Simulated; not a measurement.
# What Ba3PN (model cell, started as antiperovskite) distorts into

Aim: this structure of Ba3PN (model cell, started as antiperovskite) is to be tested for unstable modes, and one is followed downhill.

Main program and level: unnamed code; DFT PBEsol, scalar-relativistic, plane waves, PAW; PAW set soft_1.

The structure was built from a prototype and need not be the compound's stable phase.

**1. Starting point**

It takes space group Pm-3m (No. 221, cubic). Conventional cell: a = 5.312 Å, b = 5.312 Å, c = 5.312 Å, α = 90.00°, β = 90.00°, γ = 90.00°. Nearest to P lie 12 Ba at 3.76 Å. Nearest to N lie 6 Ba at 2.66 Å. Nearest to Ba lie 2 N at 2.66 Å and 8 Ba at 3.76 Å and 4 P at 3.76 Å. Farther neighbours and most contacts between anions are not listed.

**2. Response at finite wavevector**

The cell comes from relaxations at this level that are not shown. Stability and thermal properties need the whole zone. Linear response on a 2×2×2 q mesh gives force constants as far as a supercell of that size would.

Input file input.yaml:

```yaml
crystal:
  lattice:
    - [5.3115276496, 0.0, 0.0]
    - [0.0, 5.3115276496, 0.0]
    - [0.0, 0.0, 5.3115276496]
  atoms:
    - { symbol: P, position: [0.0, 0.0, 0.0] }
    - { symbol: "N", position: [0.5, 0.5, 0.5] }
    - { symbol: Ba, position: [0.5, 0.5, 0.0] }
    - { symbol: Ba, position: [0.5, 0.0, 0.5] }
    - { symbol: Ba, position: [0.0, 0.5, 0.5] }
kpoints:
  mp_grid: { grid: [8, 8, 8] }
hamiltonian:
  xc: pbesol
  pseudopotentials: { kind: paw, paw: { folder: soft_1 }, xc_functional: pbe }
scf:
  occupations: { method: methfessel_paxton, width: 0.2 }
output:
  eigenvalues: true
phonons:
  method: dfpt
  qmesh: [2, 2, 2]
  temperatures: { t_max: 1000, t_step: 50 }
  qpath:
    path:
      - [[0.0, 0.0, 0.0], [0.0, 0.5, 0.0], [0.5, 0.5, 0.0], [0.0, 0.0, 0.0], [0.5, 0.5, 0.5], [0.0, 0.5, 0.0]]
      - [[0.5, 0.5, 0.5], [0.5, 0.5, 0.0]]
    npoints: 10
```

Run with:

```bash
$ dft run input.yaml --threads 4 --pin off --max-ram 16384MiB --backend cpu --events-out ev --progress --plain --runs-dir out
```

Numbers of over 12 decimals in the logs are rounded to 6 here.

The log of the run:

```text
Engine: dft, aarch64-unknown-linux-gnu
Pseudopotentials: kind: paw
Pseudopotential: P, paw, valence charge 5, recommended cutoff 420 eV (normal), soft_1/P.paw
Pseudopotential: N, paw, valence charge 5, recommended cutoff 420 eV (normal), soft_1/N.paw
Pseudopotential: Ba, paw, valence charge 10, recommended cutoff 420 eV (normal), soft_1/Ba.paw
Functional definition: PBEsol
  exchange = pbesol_x
  correlation = pbesol_c
Crystal: 5 atoms, lattice volume = 149.851 Å³
Basis set: ecut = 420 eV, 2945 PW (Γ), exchange–correlation on 72×72×72 points (8 copies of the dense FFT grid, shifted against one another)
Bands: 25, of which v1, the nominal top of the filled ones, is band 20 counted from 1 (19 counted from 0)
Symmetry: 48 space group operations
k-points: 35 of 512
Non-local potential: P, projectors of the file, l = 0: 2, l = 1: 2, l = 2: 1
Non-local potential: N, projectors of the file, l = 0: 2, l = 1: 2, l = 2: 1
Non-local potential: Ba, projectors of the file, l = 0: 3, l = 1: 2, l = 2: 2, l = 3: 2
PAW form: soft (Blöchl's): semilocal exchange-correlation on the pseudo side does not see the compensation charge
PAW frozen core: P, regenerated for the run's functional, and the local potential with it (the file was generated under x = pbe(κ = 0.804, μ = 0.219515), c = pbe(β = 0.066725))
PAW frozen core: N, regenerated for the run's functional, and the local potential with it (the file was generated under x = pbe(κ = 0.804, μ = 0.219515), c = pbe(β = 0.066725))
PAW frozen core: Ba, regenerated for the run's functional, and the local potential with it (the file was generated under x = pbe(κ = 0.804, μ = 0.219515), c = pbe(β = 0.066725))
PAW one-centre angular grid: P, 110 points (default); XC on 64 Gauss nodes
PAW one-centre angular grid: N, 110 points (default); XC on 64 Gauss nodes
PAW one-centre angular grid: Ba, 194 points (default); XC on 64 Gauss nodes
Initial density: superposition of atomic densities (chi_scale 0.1, normalization cell, long waves kept (reshape's long-wave potential 0.00 eV rms))
Initial wavefunctions: pseudopotential atomic-orbital guess
Functional: x = pbesol(κ = 0.804, μ = 0.123457), c = pbesol(β = 0.046)
SCF iter   1: F=—  HF=-18710.704558 eV  |F-HF|=—  |Δ(HF+E_count)|=         —  Δρ=2.30e-2  dr2=1.98e0  ethr=3.10e-3  ⟨swp⟩=9.3  Hψ=10738  notcnv=0
automatic band count: the SCF goes on with 30 bands, as 25 were too few: the levels above may hold too much charge
preconditioner: auto → Resta (q_TF=auto, 2.189 Å⁻¹)  ε∞=3.3  [insulator: Δε(μ)=0.269 eV  Ē_g=11.606 eV  σ=0.200 eV  W_gap=0.73  n_scr=26 (ndim 8)  ℏωp=17.7 eV  f_vac=0.000  D(μ)=0.07/eV (n_scr^D=0)  ε∞_Penn≈3.3]
SCF iter   2: F=—  HF=-18710.340832 eV  |F-HF|=—  |Δ(HF+E_count)|=   3.64e-1  S|Δr|=    0.00e0  Δρ=1.73e-2  dr2=4.41e-1  ethr=3.10e-3  ⟨swp⟩=2.1  Hψ=1765  notcnv=0  defer=110
preconditioner: auto → Kerker (q_TF=auto, 2.189 Å⁻¹)  [metal: Δε(μ)=0.118 eV  Ē_g=11.468 eV  σ=0.200 eV  W_gap=0.46  n_scr=26 (ndim 8)  ℏωp=17.7 eV  f_vac=0.000  D(μ)=0.15/eV (n_scr^D=0)]
SCF iter   3: F=—  HF=-18710.275488 eV  |F-HF|=—  |Δ(HF+E_count)|=   6.53e-2  S|Δr|=    0.00e0  Δρ=7.36e-3  dr2=1.55e-1  ethr=1.10e-3  ⟨swp⟩=2.0  Hψ=1460  notcnv=0  defer=110
SCF iter   4: F=—  HF=-18710.253933 eV  |F-HF|=—  |Δ(HF+E_count)|=   2.16e-2  S|Δr|=    0.00e0  Δρ=2.00e-3  dr2=1.10e-2  ethr=3.87e-4  ⟨swp⟩=2.2  Hψ=1577  notcnv=0  defer=110
SCF iter   5: F=—  HF=-18710.253629 eV  |F-HF|=—  |Δ(HF+E_count)|=   3.04e-4  S|Δr|=    0.00e0  Δρ=4.55e-4  dr2=5.81e-4  ethr=2.74e-5  ⟨swp⟩=2.3  Hψ=1493  notcnv=0  defer=109
SCF iter   6: F=—  HF=-18710.253727 eV  |F-HF|=—  |Δ(HF+E_count)|=   9.74e-5  S|Δr|=    0.00e0  Δρ=1.36e-4  dr2=4.60e-5  ethr=1.45e-6  ⟨swp⟩=3.0  Hψ=1605  notcnv=0  defer=109
SCF iter   7: F=—  HF=-18710.253740 eV  |F-HF|=—  |Δ(HF+E_count)|=   1.37e-5  S|Δr|=    0.00e0  Δρ=3.17e-5  dr2=2.86e-6  ethr=1.15e-7  ⟨swp⟩=2.0  Hψ=1149  notcnv=0  defer=109
SCF iter   8: F=—  HF=-18710.253739 eV  |F-HF|=—  |Δ(HF+E_count)|=   1.70e-6  S|Δr|=    0.00e0  Δρ=6.67e-6  dr2=7.91e-8  ethr=7.15e-9  ⟨swp⟩=2.1  Hψ=1185  notcnv=0  defer=109
SCF iter   9: F=—  HF=-18710.253739 eV  |F-HF|=—  |Δ(HF+E_count)|=   5.13e-9  S|Δr|=    0.00e0  Δρ=1.32e-6  dr2=4.17e-9  ethr=1.98e-10  ⟨swp⟩=2.5  Hψ=1388  notcnv=0  defer=109
SCF iter  10: F=—  HF=-18710.253739 eV  |F-HF|=—  |Δ(HF+E_count)|=  3.97e-10  S|Δr|=    0.00e0  Δρ=2.37e-7  dr2=1.43e-10  ethr=1.04e-11  ⟨swp⟩=2.4  Hψ=1400  notcnv=0  defer=109
SCF iter  11: F=-18710.253739 eV  HF=-18710.253739 eV  |F-HF|=7.28e-12  |Δ(HF+E_count)|=  3.64e-12  S|Δr|=    0.00e0  Δρ=5.42e-8  dr2=7.02e-12  ethr=1.00e-12  ⟨swp⟩=14.7  Hψ=7371  notcnv=0
SCF 1 converged in 11 iterations: F = -18710.253739 eV  dr2 = 7.02e-12
  greatest PAW one-centre occupation: 0.956 electrons in one spin orbital (limit 2), on the Ba atom at site 4 (counted from 0), in its partial waves of l = 0
Initial density: read from a saved state, or passed on in memory by an earlier SCF of this step, an earlier step, the calling program or the single point that the run made first
iter 1 solved again at ethr=2.55e-6 eV; its pass at ethr=3.10e-3 eV (dr2=1.02e-3 eV) is discarded
SCF iter   1: F=—  HF=-18710.253736 eV  |F-HF|=—  |Δ(HF+E_count)|=         —  Δρ=2.63e-6  dr2=1.10e-8  ethr=2.55e-6  ⟨swp⟩=3.4  Hψ=6921  notcnv=0
eigensolver tolerance schedule: the retry pair's looser diagonalisation over-reported the residual by 93004.64 of it (diagonalisation noise at an unbounded share of the residual, at the tolerance the schedule requests for it); recorded, not acted on — ethr = c·dr2/N_el stays at c = 1.0e-1
preconditioner: auto → Kerker (q_TF=auto, 2.189 Å⁻¹)  [metal: Δε(μ)=0.084 eV  Ē_g=10.406 eV  σ=0.200 eV  W_gap=0.34  n_scr=26 (ndim 8)  ℏωp=17.7 eV  f_vac=0.000  D(μ)=0.45/eV (n_scr^D=0)]
SCF iter   2: F=—  HF=-18710.253739 eV  |F-HF|=—  |Δ(HF+E_count)|=   2.30e-6  S|Δr|=    0.00e0  Δρ=1.25e-6  dr2=2.73e-9  ethr=2.74e-11  ⟨swp⟩=4.1  Hψ=2512  notcnv=0
SCF iter   3: F=—  HF=-18710.253739 eV  |F-HF|=—  |Δ(HF+E_count)|=  4.98e-10  S|Δr|=    0.00e0  Δρ=8.33e-7  dr2=1.15e-9  ethr=6.83e-12  ⟨swp⟩=1.0  Hψ=875  notcnv=0
SCF iter   4: F=—  HF=-18710.253739 eV  |F-HF|=—  |Δ(HF+E_count)|=  2.15e-10  S|Δr|=    0.00e0  Δρ=5.70e-7  dr2=5.36e-10  ethr=2.88e-12  ⟨swp⟩=1.0  Hψ=876  notcnv=0
SCF iter   5: F=—  HF=-18710.253739 eV  |F-HF|=—  |Δ(HF+E_count)|=  9.09e-11  S|Δr|=    0.00e0  Δρ=3.94e-7  dr2=2.54e-10  ethr=1.34e-12  ⟨swp⟩=1.0  Hψ=875  notcnv=0
SCF iter   6: F=—  HF=-18710.253739 eV  |F-HF|=—  |Δ(HF+E_count)|=  5.09e-11  S|Δr|=    0.00e0  Δρ=2.42e-7  dr2=9.76e-11  ethr=1.00e-12  ⟨swp⟩=1.0  Hψ=875  notcnv=0
SCF iter   7: F=—  HF=-18710.253739 eV  |F-HF|=—  |Δ(HF+E_count)|=  1.09e-11  S|Δr|=    0.00e0  Δρ=1.94e-7  dr2=6.26e-11  ethr=1.00e-12  ⟨swp⟩=1.0  Hψ=875  notcnv=0
SCF iter   8: F=-18710.253739 eV  HF=-18710.253739 eV  |F-HF|=3.64e-12  |Δ(HF+E_count)|=  2.18e-11  S|Δr|=    0.00e0  Δρ=3.51e-8  dr2=2.28e-12  ethr=1.00e-12  ⟨swp⟩=2.2  Hψ=2699  notcnv=0
SCF 2 converged in 8 iterations: F = -18710.253739 eV  dr2 = 2.28e-12
NSCF: frozen V_eff on 35 k-points
NSCF: frozen V_eff on 125 k-points
DFPT response loops at q = (0, 0, 0) (fractional): preconditioner auto → Kerker (q_TF=auto, 2.189 Å⁻¹) (partly filled bands, converged f_vac=0.000); β = 1.00, the filter's whole step (`scf.mixing.beta` (0.50) is not read by the response loops under this deck's `scf.mixing.preconditioner`; to damp them name `kerker` or `kerker_dos`, under which they read `scf.mixing.beta`, and type it under 1.00, their step now; both keys bind the ground state too); Broyden in place of MSR1
NSCF: frozen V_eff on 250 k-points
DFPT response loops at q = (0, 0, -0.5) (fractional): mixed as the last ones told, above
NSCF: frozen V_eff on 250 k-points
DFPT response loops at q = (0, -0.5, -0.5) (fractional): mixed as the last ones told, above
NSCF: frozen V_eff on 250 k-points
DFPT response loops at q = (-0.5, -0.5, -0.5) (fractional): mixed as the last ones told, above
SCF converged after 11 iterations
Stability not checked: this state was not tested for a lower state beside it, because cold or Methfessel-Paxton smearing, or corrected tetrahedra, fill the levels in a way that the test cannot read (fill_not_monotonic; see scf.lower_state_search)
Free energy (F): -18710.253739 eV
Harris-Foulkes:  -18710.253739 eV  (|F-HF|=7.28e-12)
Internal energy: -18710.258411 eV  (E = F + TS)
E sigma→0 (E₀):  -18710.254907 eV
Entropy (-TS):   0.004672 eV (0.934 meV/atom)
Fermi energy:    8.750875 eV
Step filling:    the computed levels leave a gap of 0.0000 eV = 0.0 smearing widths at the electron count; against every level under it full and every level over it empty, smearing changes F+E_penalty+E_count by +1.579 meV and its σ→0 estimate by +0.411 meV
--- Per-component energies (eV) ---
  E_band       = -108.401640
  E_kinetic    = 673.301499
  E_local      = -1280.234136  (includes V_loc(G=0)·N_el)
  E_nonlocal   = 352.478881
  E_hartree    = 411.541051
  E_xc         = -720.484690
  E_vxc        = -520.487321  (∫ρ·V_xc dr)
  E_paw        = -15997.282180  (= ΣΔE_a)
  E_vpaw       = -156.543419  (= ΣTr[D̂ρ^β])
  E_aug_tail   = 0.000776  (compensation charges beyond the density's cutoff)
  E_ewald      = -2150.108120
  E_core_change = 0.528508  (= ΣΔE_core)
  E_smearing   = 0.004672  (= −TS)
  E_closure    = 0.000000  (closes the sum)
  Σ components = -18710.253739   (vs F -18710.253739, Δ=0.00e0)
--- Band table (eV; the first three rows and the last of 35) ---
  k-point 0: bands = [... 16 lower, 7.9492, 8.6628, 8.6628, 8.7738, 8.7738, 8.7738, 9.1038, 9.1038, ... 6 higher]
  k-point 1: bands = [... 16 lower, 7.8137, 8.4236, 8.6899, 8.6899, 8.8164, 8.9548, 9.1563, 9.4438, ... 6 higher]
  k-point 2: bands = [... 16 lower, 7.5865, 7.6918, 8.5970, 8.5970, 9.2483, 9.3023, 9.4240, 10.1452, ... 6 higher]
  k-point 34: bands = [... 16 lower, 6.0864, 7.6815, 7.6815, 7.6815, 10.4037, 10.4037, 10.4037, 10.4273, ... 6 higher]
--- Phonons (Γ-DFPT): 4 representative perturbations + reference (Σ response iterations 12) ---
  ASR residual: 3.703e-5 → 0.000e0 eV/Å²; symmetrization residual: 3.331e-6 eV/Å²
  ASR residual per site (eV/Å²): 1.05e-6 3.70e-5 1.70e-5 1.70e-5 1.70e-5
  Γ frequencies (cm⁻¹): -226.57 -226.57 -226.57 -59.26 -59.26 -59.26 0.00 0.00 0.00 34.21 34.21 34.21 124.50 124.50 124.50
--- Phonons (arbitrary-q DFPT): 4 irreducible q on the 2×2×2 mesh ---
  q = [0.0000, 0.0000, 0.0000] (star 1, of the zone-centre solve; hermiticity 1.25e-6, symmetrization 9.87e-14): -226.57 -226.57 -226.57 -59.26 -59.26 -59.26 0.00 0.00 0.00 34.21 34.21 34.21 124.50 124.50 124.50
  q = [0.0000, 0.0000, -0.5000] (star 3, 9 solved perturbations in 975 linear systems a pass and spin channel, the states on 125 of 512 k-point pairs; hermiticity 7.14e-7, symmetrization 2.14e-8): -118.35 -118.35 -31.51 10.22 10.22 46.52 46.52 75.34 75.34 79.42 110.04 113.17 113.17 162.10 353.58
  q = [0.0000, -0.5000, -0.5000] (star 3, 9 solved perturbations in 975 linear systems a pass and spin channel, the states on 125 of 512 k-point pairs; hermiticity 6.11e-7, symmetrization 1.60e-8): -52.81 -30.34 -30.34 25.84 25.84 87.40 87.75 88.57 102.87 112.47 112.47 152.41 161.87 351.80 351.80
  q = [-0.5000, -0.5000, -0.5000] (star 1, 4 solved perturbations in 350 linear systems a pass and spin channel, the states on 125 of 512 k-point pairs; hermiticity 1.23e-7, symmetrization 3.86e-9): -52.74 -52.74 -52.74 33.52 33.52 33.52 87.70 87.70 111.79 111.79 111.79 178.55 375.85 375.85 375.85
  sum rule: each row above includes the acoustic sum rule's correction from the zone centre's row sums; it moved no ω² by more than (0.85 cm⁻¹)²
  mesh force constants: q→R imaginary residual 6.30e-18; ASR residual 3.703e-5 → 0.000e0 eV/Å²; symmetrization residual 6.217e-15 eV/Å²
  interpolated dispersion: 62 rows × 15 modes
  density of states and harmonic sums: on the 12×12×12 q-mesh, interpolated from the force constants of a 2×2×2 supercell (no non-analytic term)
  largest difference from the sums on the solved wave vectors: F 1.78e-1 eV, S 1.94e-4 and C_V 5.23e-5 eV/K
  zero-point energy: 0.087237 eV/cell   skipped modes (ω ≤ 0): 333, of them read as no rigid motion or as one in doubt: 330 (3.932e0 modes/cell left out, lowest -226.57 cm⁻¹)   left out of the sums: 2.62e-1 of the cell's modes: C_V's classical limit lies that fraction below 3 k_B per atom; for a crystal, a wire or a layer, F and S can be off by more, and a phonons.interpolated_qmesh denser along its periods is the remedy for the sampling
```

Wall time 4 min (4 threads of Arm Neoverse V2, shared host); peak memory 1.6 GiB.

Numbers from this step:

* volume per atom: 29.97 Å³
* gap on the k-mesh: 0 eV
* sum-rule residual before enforcement: 3.70e-5 eV/Å²
* lowest frequency on the path: -226.6 cm⁻¹
* point group: m-3m
* highest frequency on the path or at a solved wavevector: 375.9 cm⁻¹
* highest optical mode at the zone centre (no LO-TO term): 124.5 cm⁻¹
* lowest optical zone-centre mode: -226.6 cm⁻¹
* lowest mode on the q mesh (acoustic modes at Γ apart): -226.6 cm⁻¹

Frequencies (cm⁻¹) solved at each irreducible wavevector; negative means imaginary. Frequencies by wavevector, by row:

| q in reciprocal lattice units | star | mode 1 | mode 2 | mode 3 | mode 4 | mode 13 | mode 14 | mode 15 |
| --- | --- | --- | --- | --- | --- | --- | --- | --- |
| 0 0 0 | 1 | -226.6 | -226.6 | -226.6 | -59.3 | 124.5 | 124.5 | 124.5 |
| 0 0 -0.5 | 3 | -118.3 | -118.3 | -31.5 | 10.2 | 113.2 | 162.1 | 353.6 |
| 0 -0.5 -0.5 | 3 | -52.8 | -30.3 | -30.3 | 25.8 | 161.9 | 351.8 | 351.8 |
| -0.5 -0.5 -0.5 | 1 | -52.7 | -52.7 | -52.7 | 33.5 | 375.9 | 375.9 | 375.9 |

Interpolated from a 2×2×2 q mesh. Phonon branches along the path, in cm⁻¹:

| point | branch 1 | branch 2 | branch 3 | branch 4 | branch 12 | branch 13 | branch 14 | branch 15 |
| --- | --- | --- | --- | --- | --- | --- | --- | --- |
| Γ | -227 | -227 | -227 | -59 | 34 | 124 | 124 | 124 |
| halfway | -179 | -179 | -49 | -49 | 120 | 120 | 138 | 196 |
| X | -118 | -118 | -32 | 10 | 113 | 113 | 162 | 354 |
| halfway | -60 | -51 | -45 | 21 | 125 | 154 | 245 | 352 |
| M | -53 | -30 | -30 | 26 | 152 | 162 | 352 | 352 |
| halfway | -123 | -55 | -40 | -38 | 119 | 143 | 220 | 224 |
| Γ | -227 | -227 | -227 | -59 | 34 | 124 | 124 | 124 |
| halfway | -55 | -41 | -41 | 26 | 152 | 243 | 243 | 246 |
| R | -53 | -53 | -53 | 34 | 179 | 376 | 376 | 376 |
| halfway | -53 | -46 | -32 | 11 | 162 | 263 | 268 | 358 |
| X | -118 | -118 | -32 | 10 | 113 | 113 | 162 | 354 |
| jump to R | -53 | -53 | -53 | 34 | 179 | 376 | 376 | 376 |
| halfway | -53 | -44 | -44 | 34 | 171 | 286 | 364 | 364 |
| M | -53 | -30 | -30 | 26 | 152 | 162 | 352 | 352 |

Symmetry leaves 4 wavevectors to solve. The lowest mode among them, the acoustic zeros apart, lies at Γ and is imaginary, 226.6i cm⁻¹, so the energy falls along it.

**3. The mode frozen in, largest atomic shift 0 Å**

The mode followed lies at Γ with frequency 226.6i cm⁻¹ and is 3-fold degenerate, the softest among the wavevectors solved. At small amplitude the distorted cell has space group no. 99 by a symmetry search on the positions. The undistorted cell that holds it gives the zero of energy on the same k mesh.

input.yaml, the sections that differ from step 2:

```yaml
output:
  forces: true
  stress: true
  eigenvalues: true
# crystal, kpoints, hamiltonian, scf: as in step 2
# phonons: removed
```

The log of the run:

```text
[...]
Crystal: 5 atoms, lattice volume = 149.851 Å³
Basis set: ecut = 420 eV, 2945 PW (Γ), exchange–correlation on 72×72×72 points (8 copies of the dense FFT grid, shifted against one another)
Bands: 25, of which v1, the nominal top of the filled ones, is band 20 counted from 1 (19 counted from 0)
Symmetry: 48 space group operations
[...]
k-points: 35 of 512
[...]
k-point 0: bands = [... 16 lower, 7.9493, 8.6629, 8.6629, 8.7739, 8.7739, 8.7739, 9.1038, 9.1038, ... 6 higher]
  k-point 1: bands = [... 16 lower, 7.8137, 8.4237, 8.6900, 8.6900, 8.8164, 8.9548, 9.1563, 9.4438, ... 6 higher]
  k-point 2: bands = [... 16 lower, 7.5866, 7.6918, 8.5970, 8.5970, 9.2484, 9.3023, 9.4241, 10.1452, ... 6 higher]
  k-point 34: bands = [... 16 lower, 6.0864, 7.6815, 7.6815, 7.6815, 10.4037, 10.4037, 10.4037, 10.4273, ... 6 higher]
[key lines of the parts left out:]
SCF converged after 8 iterations
Free energy (F): -18710.253739 eV
Fermi energy:    8.750930 eV
P = ⅓ Tr σ = -0.0091 GPa (-0.091 kbar)
```

Wall time 2.8 s (4 threads); peak memory 0.5 GiB.

Numbers from this step:

| Quantity | Value |
| --- | --- |
| pressure | -0.009146 GPa |
| energy from the undistorted cell | 0 meV/atom |

The run ends at a pressure of -0.01 GPa.

**4. The mode frozen in, largest atomic shift 0.22 Å**

The atoms are moved along the unstable eigenvector, the largest shift by 0.22 Å, with the cell fixed.

input.yaml, the sections that differ from step 3:

```yaml
crystal:
  lattice:
    - [5.3115276496, 0.0, 0.0]
    - [0.0, 5.3115276496, 0.0]
    - [0.0, 0.0, 5.3115276496]
  atoms:
    - { symbol: P, position: [0.0, -0.0021975264, 0.0] }
    - { symbol: "N", position: [0.5, 0.4585806543, 0.5] }
    - { symbol: Ba, position: [0.5, 0.502035871, 0.0] }
    - { symbol: Ba, position: [0.5, 0.0006485711, 0.5] }
    - { symbol: Ba, position: [0.0, 0.502035871, 0.5] }
# kpoints, hamiltonian, scf, output: as in step 3
```

The log of the run:

```text
[...]
Crystal: 5 atoms, lattice volume = 149.851 Å³
Basis set: ecut = 420 eV, 2945 PW (Γ), exchange–correlation on 72×72×72 points (8 copies of the dense FFT grid, shifted against one another)
Bands: 25, of which v1, the nominal top of the filled ones, is band 20 counted from 1 (19 counted from 0)
Symmetry: 8 space group operations
[...]
k-points: 75 of 512 (time reversal used)
[...]
k-point 0: bands = [... 16 lower, 7.9656, 8.2081, 8.2081, 8.6455, 8.7051, 8.7301, 9.0712, 9.3975, ... 6 higher]
  k-point 1: bands = [... 16 lower, 7.8287, 8.0828, 8.1950, 8.7411, 8.8089, 8.9760, 9.2880, 9.6508, ... 6 higher]
  k-point 2: bands = [... 16 lower, 7.6058, 7.6865, 8.1666, 8.6572, 9.2381, 9.4399, 9.5562, 10.1720, ... 6 higher]
  k-point 74: bands = [... 16 lower, 6.1797, 7.6813, 7.7074, 7.7074, 10.3434, 10.4082, 10.4082, 10.4316, ... 6 higher]
[key lines of the parts left out:]
SCF converged after 8 iterations
Free energy (F): -18710.278754 eV
Fermi energy:    8.770425 eV
P = ⅓ Tr σ = -0.1939 GPa (-1.939 kbar)
```

The job ended after 8.9 s (4 threads; peak memory 0.56 GiB; 35 s of CPU time).

Numbers from this step:

```
pressure                         : -0.1939 GPa
energy from the undistorted cell : -4.854 meV/atom
```

The energy, extrapolated to zero smearing, is -4.85 meV/atom against the undistorted cell.

The run ends at a pressure of -0.19 GPa, with forces up to 0.25 eV/Å.

**5. Energy along the mode, all amplitudes (two of the runs are shown above)**

An imaginary frequency means negative curvature, so the energy should fall and then rise again as anharmonic terms take over.

Numbers from this step:

- depth at the lowest point sampled: 4.854 meV/atom
- largest atomic shift at that point: 0.22 Å

The energy from the parent by largest atomic shift:

```csv
largest atomic shift (Å),energy from the parent (meV/atom)
0.000,0
0.040,-0.444
0.080,-1.66
0.140,-3.98
0.220,-4.85
0.320,2.37
0.450,35.2
```

Displacement at unit largest shift by atom:

| atom | x (Å) | y (Å) | z (Å) | size |
| --- | --- | --- | --- | --- |
| P1 | 0.00 | -0.05 | 0.00 | 0.05 |
| N2 | 0.00 | -1.00 | 0.00 | 1.00 |
| Ba3 | 0.00 | 0.05 | 0.00 | 0.05 |
| Ba4 | 0.00 | 0.02 | 0.00 | 0.02 |
| Ba5 | 0.00 | 0.05 | 0.00 | 0.05 |

The lowest of the steps tried is at 0.22 Å, 4.85 meV/atom below the parent; the bottom of the well need not coincide with a step.

[end of part 1 of 3]

[Logs are printed without paths, hosts, clocks, repeated set-up lines and the standing remarks that a program may print on its own settings, such as how far it seeks lower states.]

[Hosts, paths, dates, database ids (printed as entryN), source tags and the programs' standing remarks are cut or masked in the printed files.]
